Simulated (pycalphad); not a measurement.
An equivalent pycalphad script:

```python
from pycalphad import Database, equilibrium, calculate, variables as v
import numpy as np
db = Database('COST507.tdb')
comps = ['AL', 'ZN', 'SN', 'VA']
phases = ['BCT_A5', 'FCC_A1', 'HCP_ZN', 'LIQUID']
eq = equilibrium(db, comps, phases, {v.X('ZN'): 0.0742, v.X('SN'): 0.1452, v.T: np.arange(1100, 349, -25), v.P: 101325, v.N: 1}, output=['HM', 'SM'])
```

Source of the numbers: pycalphad with the COST 507 light-alloy database (1999); pressure 1 atm. The data set is of 1999 and partly superseded. Amounts are mole fractions of atoms.

Results at three of the temperatures:

```
T = 1025.00 K, P = 101325 Pa, N = 1 mol of atoms
G = -53897 J/mol, H = 33878 J/mol, S = 85.63 J/(mol K)  (SER reference)
chemical potentials (J/mol): Al -45951, Zn -79610, Sn -83474
phase             fraction      x(Al)      x(Zn)      x(Sn)
LIQUID              1.0000     0.7806     0.0742     0.1452
```

```
T = 525.00 K, P = 101325 Pa, N = 1 mol of atoms
G = -19353 J/mol, H = 8182 J/mol, S = 52.45 J/(mol K)  (SER reference)
chemical potentials (J/mol): Al -16845, Zn -25165, Sn -29862
phase             fraction      x(Al)      x(Zn)      x(Sn)
FCC_A1              0.8229     0.9432     0.0567   6.05e-05
LIQUID              0.1771     0.0248     0.1555     0.8197
```

```
T = 450.00 K, P = 101325 Pa, N = 1 mol of atoms
G = -15648 J/mol, H = 4457 J/mol, S = 44.68 J/(mol K)  (SER reference)
chemical potentials (J/mol): Al -13718, Zn -19613, Sn -23997
phase             fraction      x(Al)      x(Zn)      x(Sn)
FCC_A1              0.8171     0.9542     0.0458   1.17e-05
BCT_A5              0.1467     0.0050     0.0054     0.9895
HCP_ZN              0.0362     0.0046     0.9951   0.000316
```

Changes of the phase set, refined by bisection:

```json
[
 {"T (K)": "857.2", "phases above": "liquid", "phases below": "fcc + liquid"},
 {"T (K)": "475.4", "phases above": "fcc + liquid", "phases below": "fcc + hcp (Zn) + liquid"},
 {"T (K)": "470.7", "phases above": "fcc + hcp (Zn) + liquid", "phases below": "bct (Sn) + fcc + hcp (Zn)"}
]
```

FCC_A1 is fcc; HCP_ZN is hcp (Zn); BCT_A5 is bct (Sn).
